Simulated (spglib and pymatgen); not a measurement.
**Cs$_{2}$MnF$_{4}$: a form to analyse**

```
CELL_PARAMETERS angstrom
     -2.16642     2.16642     7.31862
      2.16642    -2.16642     7.31862
      2.16642     2.16642    -7.31862
ATOMIC_POSITIONS crystal
  Cs 0.35150 0.35150 0.00000
  Cs 0.64850 0.64850 0.00000
  Mn 0.00000 0.00000 0.00000
  F  0.14268 0.14268 0.00000
  F  0.85732 0.85732 0.00000
  F  0.50000 0.00000 0.50000
  F  0.00000 0.50000 0.50000
```

Question: Give the reciprocal lattice vectors (with 2π) and the volume of the Brillouin zone.

Answer: rows in 1/Å:
```
0.0000  1.4501  0.4293
1.4501  0.0000  0.4293
1.4501  1.4501  0.0000
```

Zone volume 1.805 Å⁻³.

Question: How many irreducible k-points remain of a Γ-centred 12×12×12 mesh, with time reversal?

Answer: 163 of 1728.

Coordinates from mp-1206528 of the Materials Project (computed, not measured). (spglib and pymatgen; tolerance 0.01 Å.)
